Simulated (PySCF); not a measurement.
Gas-phase reaction: 3 C3H4 (propyne) + C3H6 (cyclic) = 3 C4H6 (butadiene)

Computed with PySCF (xtb for GFN2) and rigid-rotor harmonic-oscillator thermochemistry at 1 bar. 'Table' is the NASA 1993 thermochemical table (part measured, part estimated). † marks an energy on the PBE0/def2-TZVP geometry and frequencies; other levels use their own. MP2 and CCSD(T) freeze the core. 6-31G* has spherical d functions here. All species are closed-shell singlets. B3LYP is the form with VWN-RPA correlation. MP2 isn't extrapolated to the basis-set limit. CCSD(T) isn't extrapolated to the basis-set limit.

```
level                ΔH°(298 K), kJ
-------------------  --------------
table                        -276.8
B3LYP/def2-TZVP†             -287.8
CCSD(T)/def2-SVP†                 ?
CCSD(T)/def2-TZVPP†          -278.3
GFN2-xTB                     -155.1
HF/6-31G*                         ?
HF/def2-TZVP†                -268.2
MP2/def2-TZVPP†              -239.7
LDA/def2-TZVP†                    ?
ωB97M-V/def2-TZVP†           -267.8
ωB97X-V/def2-TZVP†                ?
```

Problem. Some entries are withheld; supply them.

Solution. 
- CCSD(T)/def2-SVP†, ΔH°(298 K), kJ: -288.1
- HF/6-31G*, ΔH°(298 K), kJ: -268.4
- LDA/def2-TZVP†, ΔH°(298 K), kJ: -318.0
- ωB97X-V/def2-TZVP†, ΔH°(298 K), kJ: -267.1
